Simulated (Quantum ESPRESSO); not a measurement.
**YHSe (changed cell): field gradients at the nuclei**

```xyz
3
Lattice="3.8025 0.0000 0.0000 -1.9013 3.2931 0.0000 0.0000 0.0000 3.9939" Properties=species:S:1:pos:R:3 pbc="T T T"
Y      0.0000     0.0000     0.0000
H      0.0000     2.1954     0.0000
Se     1.9013     1.0977     1.9969
```
The cell was made here from a computed Materials Project entry: strained by +2 % along the unique axis and by -1 % across it, atoms relaxed (PBE without dispersion, pw.x of a modified build of Quantum ESPRESSO, symmetry kept). The parent is YHSe in P-6m2; whether this form has been observed was not checked. Stability against distortions was not tested. The run has no spin polarisation.

Computed: field gradients by PBE PAW (JTH datasets; density from pw.x of Quantum ESPRESSO, gradients reconstructed from it by a script), 30 Ha, k-mesh 7×7×6 through Γ.

```tsv
site	site symmetry	Vzz (10²¹ V/m²)	η_Q	∣C_Q∣ (MHz)
Y (atom 1)	-6m2	3.27	0.00	–
H (atom 2)	-6m2	-0.50	0.00	0.035 (²H)
Se (atom 3)	-6m2	6.50	0.00	–
```

Quadrupole moments taken as inputs (sizes, barn, from the tables of PySCF and pymatgen): ²H 0.00286.

Convention: |Vzz| is the largest principal value, η_Q = (Vxx − Vyy)/Vzz, |C_Q| = |eQVzz/h|. Cores are frozen. Against all-electron runs on small test molecules, this scheme's |Vzz| missed by −3 to +1 % on H. Y, Se had no test against all-electron runs. The structure is static (0 K, no zero-point motion).
